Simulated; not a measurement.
Job for the program: R-BLYP/def2-TZVPP on C2H8BN (SMILES BN(C)C), a point of a torsion scan.

Input for the program:
```yaml
crystal:
  periodic: [false, false, false]
  atoms:
    - {symbol: B, position_ang: [-0.76104613, 1.30409250, 0.51976021]}
    - {symbol: N, position_ang: [-0.03835121, 0.20500870, -0.02761743]}
    - {symbol: C, position_ang: [-0.71678517, -0.99354470, -0.46391169]}
    - {symbol: C, position_ang: [0.96665018, 0.56504846, -1.02388293]}
    - {symbol: H, position_ang: [-1.15300614, 2.19881394, -0.13382455]}
    - {symbol: H, position_ang: [-1.34942295, 1.07538500, 1.51609510]}
    - {symbol: H, position_ang: [-1.21452167, -0.83155572, -1.42741301]}
    - {symbol: H, position_ang: [-1.46924394, -1.27839032, 0.27041369]}
    - {symbol: H, position_ang: [-0.00258390, -1.81483926, -0.57427237]}
    - {symbol: H, position_ang: [1.45507145, 1.49259671, -0.73572191]}
    - {symbol: H, position_ang: [1.72236250, -0.22345823, -1.07469246]}
    - {symbol: H, position_ang: [0.53579900, 0.69005093, -2.02591560]}
basis:
  gaussian:
    orbitals: def2-TZVPP
hamiltonian:
  xc: {name: BLYP}
scf: {lower_state_search: off}
```

Problem. Give the final energy of this run.

Solution. -160.5800 hartree.
